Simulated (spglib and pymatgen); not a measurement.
```yaml
crystal:
  lattice:
    - [-2.95012, 2.95012, 5.74088]
    - [2.95012, -2.95012, 5.74088]
    - [2.95012, 2.95012, -5.74088]
  atoms:
    - { symbol: In, position: [0.75000, 0.25000, 0.50000] }
    - { symbol: Cu, position: [0.25000, 0.75000, 0.50000] }
    - { symbol: Sn, position: [0.50000, 0.50000, 0.00000] }
    - { symbol: Se, position: [0.62133, 0.65278, 0.52093] }
    - { symbol: Se, position: [0.34722, 0.86815, 0.96855] }
    - { symbol: Se, position: [0.13185, 0.10040, 0.47907] }
    - { symbol: Se, position: [0.89960, 0.37867, 0.03145] }
```

### Question
Give the reciprocal lattice vectors (with 2π) and the volume of the Brillouin zone.

### Answer
rows in 1/Å:
```
0.0000  1.0649  0.5472
1.0649  0.0000  0.5472
1.0649  1.0649  0.0000
```

Zone volume 1.241 Å⁻³.

### Question
How many irreducible k-points remain of a Γ-centred 8×8×8 mesh, with time reversal?

### Answer
78 of 512.

### Question
Which high-symmetry points and path would a band plot use?

### Answer
This is not unique; one that fits is the path of Hinuma et al. (seekpath, lattice type tI2): Γ–X, X–P, P–N, N–Γ, Γ–M, M–S, S_0–Γ, X–R, G–M.

| point | k1 | k2 | k3 |
|---|---|---|---|
| Γ | 0.0000 | 0.0000 | 0.0000 |
| X | 0.0000 | 0.0000 | 0.5000 |
| P | 0.2500 | 0.2500 | 0.2500 |
| N | 0.0000 | 0.5000 | 0.0000 |
| M | 0.5000 | 0.5000 | -0.5000 |
| S | 0.3160 | 0.6840 | -0.3160 |
| S_0 | -0.3160 | 0.3160 | 0.3160 |
| R | -0.1320 | 0.1320 | 0.5000 |
| G | 0.5000 | 0.5000 | -0.1320 |

Structure: Materials Project mp-1224129, relaxed with DFT. By spglib and pymatgen, symprec 0.01 Å.
